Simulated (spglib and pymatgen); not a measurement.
Input:

```cif
data_C4Sn2Ti6
_chemical_formula_sum 'Ti6 Sn2 C4'
_space_group_name_H-M_alt 'P 1'
_space_group_IT_number 1
_cell_length_a 3.13975
_cell_length_b 3.13975
_cell_length_c 18.68311
_cell_angle_alpha 90.000
_cell_angle_beta 90.000
_cell_angle_gamma 120.000
loop_
_space_group_symop_operation_xyz
  'x, y, z'
loop_
_atom_site_label
_atom_site_type_symbol
_atom_site_fract_x
_atom_site_fract_y
_atom_site_fract_z
_atom_site_occupancy
Ti1 Ti 0.00000 0.00000 0.00000 1
Ti2 Ti 0.00000 0.00000 0.50000 1
Ti3 Ti 0.33333 0.66667 0.12480 1
Ti4 Ti 0.66667 0.33333 0.87520 1
Ti5 Ti 0.66667 0.33333 0.62480 1
Ti6 Ti 0.33333 0.66667 0.37520 1
Sn1 Sn 0.00000 0.00000 0.25000 1
Sn2 Sn 0.00000 0.00000 0.75000 1
C1 C 0.33333 0.66667 0.93156 1
C2 C 0.66667 0.33333 0.06844 1
C3 C 0.66667 0.33333 0.43156 1
C4 C 0.33333 0.66667 0.56844 1
```

Problem. Determine the space group and list the independent atoms.

Solution. Hexagonal, point group 6/mmm, Pearson symbol hP12; the primitive cell holds 12 atoms. Sites, in one of the equivalent choices of origin:

Space group P6₃/mmc (No. 194); a = 3.1397 Å, b = 3.1397 Å, c = 18.6831 Å, α = 90.00°, β = 90.00°, γ = 120.00°

```json
[
 {"atom": "Ti", "site": "2a", "symmetry": "-3m.", "x": "0.0000", "y": "0.0000", "z": "0.0000"},
 {"atom": "Ti", "site": "4f", "symmetry": "3m.", "x": "0.3333", "y": "0.6667", "z": "0.1248"},
 {"atom": "Sn", "site": "2b", "symmetry": "-6m2", "x": "0.0000", "y": "0.0000", "z": "0.2500"},
 {"atom": "C", "site": "4f", "symmetry": "3m.", "x": "0.6667", "y": "0.3333", "z": "0.0684"}
]
```

The structure is the DFT-relaxed one (GGA, GGA+U or r2SCAN) of Materials Project entry mp-21023. Analysis: spglib and pymatgen, 0.01 Å.
